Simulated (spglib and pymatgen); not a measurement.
**CsDyO2: one structure**

This cell was written in a non-standard basis with a shifted origin.

```cif
data_Cs2Dy2O4
_chemical_formula_sum 'Cs2 Dy2 O4'
_space_group_name_H-M_alt 'P 1'
_space_group_IT_number 1
_cell_length_a 3.52946
_cell_length_b 14.11569
_cell_length_c 3.52946
_cell_angle_alpha 97.182
_cell_angle_beta 60.000
_cell_angle_gamma 82.818
loop_
_space_group_symop_operation_xyz
  'x, y, z'
loop_
_atom_site_label
_atom_site_type_symbol
_atom_site_fract_x
_atom_site_fract_y
_atom_site_fract_z
_atom_site_occupancy
Cs1 Cs 0.73694 0.92909 0.76151 1
Cs2 Cs 0.90361 0.42909 0.92818 1
Dy1 Dy 0.82028 0.17909 0.34485 1
Dy2 Dy 0.32028 0.67909 0.84485 1
O1 O 0.40473 0.26130 0.09372 1
O2 O 0.06915 0.59688 0.42930 1
O3 O 0.23582 0.09688 0.59597 1
O4 O 0.57140 0.76130 0.26039 1
```

Task: What is the symmetry of this crystal? Give space group, standard cell and sites.

Result: Hexagonal, point group 6/mmm, Pearson symbol hP8; the primitive cell holds 8 atoms. Sites, in one of the equivalent choices of origin:

Space group P6₃/mmc (No. 194); a = 3.5295 Å, b = 3.5295 Å, c = 13.6673 Å, α = 90.00°, β = 90.00°, γ = 120.00°

```
atom  site  symmetry       x       y       z
----  ----  --------  ------  ------  ------
Cs      2d      -6m2  0.6667  0.3333  0.2500
Dy      2a      -3m.  0.0000  0.0000  0.0000
O       4f       3m.  0.3333  0.6667  0.0822
```

The structure is the DFT-relaxed one (GGA, GGA+U or r2SCAN) of Materials Project entry mp-754138. (spglib and pymatgen; tolerance 0.01 Å.)
